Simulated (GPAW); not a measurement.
Records of electronic-structure calculations.

```
LiCl (Fm-3m): G0W0 with GPAW, start to end
1.0
     0.00000    2.57150    2.57150
     2.57150    0.00000    2.57150
     2.57150    2.57150    0.00000
Li Cl
1 1
Direct
  0.00000 0.00000 0.00000
  0.50000 0.50000 0.50000
# method: DFT, LDA, plane waves, PAW (and 1 further level or step)
# program: GPAW 26.7.0
# settings of one run: cutoff 600 eV, GPAW PAW setups 1.2.1 data release, 6×6×6 k-mesh, nbands 515
# cost: 4 runs, 7.8 min in all on 4 MPI ranks of Intel Xeon Platinum 8259CL at 2.50GHz (Skylake/Cascade Lake), shared host (the runs of this entry)
# notes: The cell and positions come from the Crystallography Open Database and are kept as given unless a step says otherwise. Bands and cutoff are finite, so the gap is not at the basis limit. The miss can reach some tenths of an eV and take either sign; the mesh is an error of its own.
# LDA gap: 5.94 eV, indirect (only 5 meV under the direct gap)
# G0W0 gap on the mesh: 8.71 eV
# GW settings: 6×6×6 mesh, 235 bands, screening to 210 eV, Godby-Needs plasmon pole
# known limits: not at the basis limit
```

[Paths, hosts, dates, memory and timing lines, banners, echoed tables and standing remarks are left out of the program output.]

[Logs are printed without paths, hosts, clocks, repeated set-up lines and the standing remarks that a program may print on its own settings, such as how far it seeks lower states.]

[Runs of the session that timed out or met a known fault of the program may be left out.]

[Hosts, paths, dates, database ids (printed as entryN), source tags and the programs' standing remarks are cut or masked in the printed files.]
